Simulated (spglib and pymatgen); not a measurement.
**K₂ReH₉ structure problem**

Space group P-62m (No. 189); a = b = 9.506 Å, c = 5.530 Å, α = β = 90.00°, γ = 120.00°

```
atom  site  symmetry       x       y       z
----  ----  --------  ------  ------  ------
K       3g       m2m  0.7376  0.7376  0.5000
K       3f       m2m  0.0000  0.5916  0.0000
Re      2d      -6..  0.3333  0.6667  0.5000
Re      1a      -62m  0.0000  0.0000  0.0000
H      12l         1  0.2235  0.5314  0.2787
H       3f       m2m  0.0000  0.1762  0.0000
H       6i       ..m  0.1274  0.1274  0.2152
H       6k       m..  0.1424  0.6314  0.5000
```

Primitive lattice vectors (Å):
```
 9.5058   0.0000   0.0000
-4.7529   8.2322   0.0000
 0.0000   0.0000   5.5301
```

Question: Give the reciprocal lattice vectors (with 2π) and the volume of the Brillouin zone.

Answer: rows in 1/Å:
```
0.6610  0.3816  0.0000
0.0000  0.7632  0.0000
0.0000  0.0000  1.1362
```

Zone volume 0.5732 Å⁻³.

Question: How many irreducible k-points remain of a Γ-centred 4×4×6 mesh, with time reversal?

Answer: 16 of 96.

Coordinates from mp-29877 of the Materials Project (computed, not measured). Worked out with spglib and pymatgen to 0.01 Å.
